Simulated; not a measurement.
Subject: the formation energy of AgI (P6₃/mmc) from the elements. Reaction: I (Cmce) + Ag (fcc) → AgI (P6₃/mmc). Negative: the products are lower in energy. The value is per atom of the solid.

AgI (P6₃/mmc), 4 atoms in the cell; this is a structure built by hand that this text hasn't matched to a measured one, k-point mesh 12×12×6 on the run's own vectors.
```
AgI
1.0
    4.85482     0.00000     0.00000
   -2.42741     4.20439     0.00000
    0.00000     0.00000     6.49902
Ag I
2 2
Direct
  0.33333   0.66667   0.25000
  0.66667   0.33333   0.75000
  0.33333   0.66667   0.75000
  0.66667   0.33333   0.25000
```

I (Cmce), 4 atoms in the cell, k-point mesh 10×10×4 on the run's own vectors. Conventional cell: a = 7.3477 Å, b = 4.4864 Å, c = 9.6503 Å, α = 90.00°, β = 90.00°, γ = 90.00°.

Ag (fcc, Fm-3m), 1 atom in the cell, k-point mesh 26×26×26 on the run's own vectors. Conventional cell: a = 4.073 Å, b = 4.073 Å, c = 4.073 Å, α = 90.00°, β = 90.00°, γ = 90.00°.

All numbers come from an electronic-structure code, plane waves with PAW, the program's default PAW set, cutoff 420 eV. The structures are at rest with PBE+D3(BJ); other levels are single points on them. HSE06 runs on coarser k-point meshes, mended by the PBE difference between the two meshes. Some cells are metallic or hold partly filled levels, where a hybrid on a coarse mesh is less sure. Neutral cells; Fermi-Dirac smearing of at most 0.10 eV in the solids, energies taken to zero width. The lattices are those relaxed with PBE+D3(BJ), so at other levels the solids can be strained, which adds to the spread. A dispersion term (D3(BJ), or D4 for r2SCAN) was computed beside these levels and is taken off wherever the name lacks it. Nuclei at rest; no vibrational terms. The runs are scalar-relativistic, without spin-orbit coupling.

Question: What value does PBE+D3(BJ) give?

Answer: -0.11 eV/atom, for I (Cmce) + Ag (fcc) → AgI (P6₃/mmc).

Question: List the value at the remaining levels and say how far they part.

Answer: 
| Functional | value (eV/atom) | less PBE+D3(BJ) |
|---|---|---|
| HSE06 | -0.39 | -0.28 |

The levels shown span 0.28 eV/atom, from HSE06 (-0.39) to PBE+D3(BJ) (-0.11).
